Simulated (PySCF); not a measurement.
Gas-phase reaction: 3 GaH2Cl + 3 HCl + 2 N2 ⇌ 3 GaCl2NH2 + NH3

Method: PySCF energies plus ideal-gas RRHO corrections (1 bar). † marks an energy on the PBE0/def2-TZVP geometry and frequencies. CCSD(T) freezes the core. All species are closed-shell singlets. B3LYP is the form with VWN-RPA correlation. Ga: all electrons, no relativistic terms. GaH2Cl, GaCl2NH2: computed as isolated molecules; such fragments, hydroxides, amides, oligomers or adducts are transient or little studied in the gas. CCSD(T) isn't extrapolated to the basis-set limit.

CCSD(T)/def2-TZVPP† gives ΔH°(298 K) = -564 kJ.

Q: What do HF/def2-TZVP†, B3LYP/def2-TZVP†, ωB97M-V/def2-TZVP† give?

A: HF/def2-TZVP†: -473 kJ; B3LYP/def2-TZVP†: -535 kJ; ωB97M-V/def2-TZVP†: -581 kJ. For scale, ΔH°(298 K) is -564 kJ at this level, -581 kJ at ωB97M-V/def2-TZVP†, and runs from -1002 to -421 kJ over the 20 levels computed.
